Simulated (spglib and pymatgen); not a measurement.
```
Nd(TmS2)3
1.0
   10.95300     0.00000     0.00000
    0.00000     3.93696     0.00000
   -3.64723     0.00000    10.60876
Nd Tm S
2 6 12
Direct
  0.95010   0.25000   0.30430
  0.04990   0.75000   0.69570
  0.55710   0.25000   0.16680
  0.44290   0.75000   0.83320
  0.32030   0.25000   0.49860
  0.67970   0.75000   0.50140
  0.83880   0.25000   0.91260
  0.16120   0.75000   0.08740
  0.52200   0.25000   0.38810
  0.47800   0.75000   0.61190
  0.08190   0.25000   0.90760
  0.91810   0.75000   0.09240
  0.60660   0.25000   0.94260
  0.39340   0.75000   0.05740
  0.26740   0.25000   0.72870
  0.73260   0.75000   0.27130
  0.88070   0.25000   0.53630
  0.11930   0.75000   0.46370
  0.19760   0.25000   0.24880
  0.80240   0.75000   0.75120
```

Compute the reciprocal basis b1, b2, b3 (a_i·b_j = 2π δ_ij).

rows in 1/Å:
```
0.5736  0.0000  0.1972
0.0000  1.5959  0.0000
0.0000  0.0000  0.5923
```

Zone volume 0.5422 Å⁻³.

Reduce the Γ-centred 5×11×4 Monkhorst–Pack mesh by symmetry and time reversal: how many points are left?

66 of 220.

Structure: Materials Project mp-1209868, relaxed with DFT. By spglib and pymatgen, symprec 0.01 Å.
